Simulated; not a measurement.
# Habitual settings against a tight run: AlNi2 (P1, 6 atoms in the cell)

Self-consistent single point.

```yaml
crystal:
  lattice:
    - [3.97400, 0.00000, 0.00000]
    - [-1.98700, 3.44158, 0.00000]
    - [0.00000, 0.00000, 4.90426]
  atoms:
    - { symbol: Al, position: [0.32209, 0.65435, 0.18932] }
    - { symbol: Al, position: [0.69196, 0.38797, 0.82143] }
    - { symbol: Ni, position: [0.36135, 0.67996, 0.68587] }
    - { symbol: Ni, position: [0.65841, 0.31331, 0.31705] }
    - { symbol: Ni, position: [0.97492, 0.97503, 0.49022] }
    - { symbol: Ni, position: [0.99127, 0.98938, 0.99610] }
```

Computed with PBEsol, PAW files made with PBE (plane waves).

Base settings: basis.ecutwfc = 420 eV; kpoints.mp_grid.grid = 8 8 6; hamiltonian.xc = pbesol; hamiltonian.pseudopotentials = {kind: paw} (the program's default PAW files); scf.occupations.method = gaussian; scf.occupations.width = 0.2 eV.

Tight run (finer mesh or higher cutoff; not a proven limit): basis.ecutwfc: 420 eV → 590 eV; kpoints.mp_grid.grid: 8 8 6 → 11 11 9; scf.convergence.dr2_threshold: default (1e-07 eV) → 1e-09 eV. It gave Fermi level (on the code's own zero) 15.48 eV; pressure 2.48 GPa; largest force (vector length) 2.340 eV/Å.

Quick runs, as changes from the base:
- A: the base itself
- B: basis.ecutwfc: 420 eV → 295 eV; kpoints.mp_grid.grid: 8 8 6 → 8 8 8; scf.occupations.method: gaussian → cold
- C: basis.ecutwfc: 420 eV → 210 eV; kpoints.mp_grid.grid: 8 8 6 → 4 4 4; hamiltonian.xc: pbesol → lda; kpoints.mp_grid.shift: default → 0.5 0.5 0.5 [LDA (PW92)]
- D: basis.ecutwfc: 420 eV → 250 eV; kpoints.mp_grid.grid: 8 8 6 → 3 3 3; hamiltonian.xc: pbesol → lda [LDA (PW92)]
- E: basis.ecutwfc: 420 eV → 335 eV; kpoints.mp_grid.grid: 8 8 6 → 2 2 2; hamiltonian.xc: pbesol → lda [LDA (PW92)]
- F: basis.ecutwfc: 420 eV → 250 eV; kpoints.mp_grid.grid: 8 8 6 → 1 1 1

Energies are extrapolated to zero smearing width, which holds to low order in the width alone.

Dashes: energy of C, D, E, another energy zero.

† marks runs with another functional, U, potentials or spin treatment: their distance from the tight run is not a convergence error alone.

The count of work is k-points × plane waves × bands × iterations; it is no time. 

Pressures in the table are the program's without its Pulay estimate, at a fixed set of plane waves; the tight run's value above holds the estimate.

The starting cell comes from a database of computed structures (which also holds hypothetical and non-ambient phases and stackings), without a prior relaxation at this level. Its atoms were displaced at random from the sites of space group no. 164. Spin polarisation is off. In the base run, forces exceed 1 eV/Å.

```csv
run,energy less tight (meV/atom),pressure less tight (GPa),largest miss in a force vector (eV/Å),count of work / tight
A,2.0,-0.02,0.003,0.17
B,304.0,-36.50,0.097,0.12
C†,–,-556.96,1.370,0.0100
D†,–,-168.45,0.394,0.0049
E†,–,-15.49,0.159,0.0048
F,2633.2,-167.65,2.163,0.00039
```

Among the runs at the tight run's level, the energy misses run from 2.0 to 2633.2 meV/atom.

Keys are those of the program.
